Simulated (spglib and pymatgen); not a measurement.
**NdHg₃: one structure**

Space group P6₃/mmc (No. 194); a = 6.7724 Å, b = 6.7724 Å, c = 5.0096 Å, α = 90.00°, β = 90.00°, γ = 120.00°

| atom | site | symmetry | x | y | z |
|---|---|---|---|---|---|
| Nd | 2d | -6m2 | 0.6667 | 0.3333 | 0.2500 |
| Hg | 6h | mm2 | 0.1620 | 0.3240 | 0.2500 |

Task: Which reflections appear in the electron diffraction pattern down [112]?

Result: one of each Friedel pair, out to 0.99 1/Å (kinematic intensities, thin crystal, no double diffraction; above 0.5 % of the strongest):

```csv
hkl,g (1/Å),d (Å),I (%)
2 -2 0,0.341,2.933,40
2 0 -1,0.395,2.531,100
0 2 -1,0.395,2.531,100
4 -4 0,0.682,1.466,14
2 2 -2,0.713,1.403,50
4 0 -2,0.790,1.265,10.0
0 4 -2,0.790,1.265,10.0
6 -4 -1,0.924,1.082,21
4 -6 1,0.924,1.082,21
6 -2 -2,0.987,1.014,5.9
2 -6 2,0.987,1.014,5.9
```

Structure: Materials Project mp-1186314, relaxed with DFT. Worked out with spglib and pymatgen to 0.01 Å.
